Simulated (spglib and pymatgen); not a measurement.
**SmZnSi in P-6m2**

Space group P-6m2 (No. 187); a = b = 4.1241 Å, c = 4.1859 Å, α = β = 90.00°, γ = 120.00°

| atom | site | symmetry | x | y | z |
|---|---|---|---|---|---|
| Sm | 1a | -6m2 | 0.0000 | 0.0000 | 0.0000 |
| Zn | 1d | -6m2 | 0.3333 | 0.6667 | 0.5000 |
| Si | 1f | -6m2 | 0.6667 | 0.3333 | 0.5000 |

### Question
Do the factor-group analysis of the Γ-point phonons.

### Answer
Point group -6m2, 3 atoms in the primitive cell, 9 modes. Γ = 3E' + 3A2''. Acoustic: E' + A2''. IR active: 2E' + 2A2''. Raman active: 2E'. Silent: none. (Labels as in phonopy's character tables, standard setting.)

The structure is the DFT-relaxed one (GGA, GGA+U or r2SCAN) of Materials Project entry mp-1218957. By spglib and pymatgen, symprec 0.01 Å.
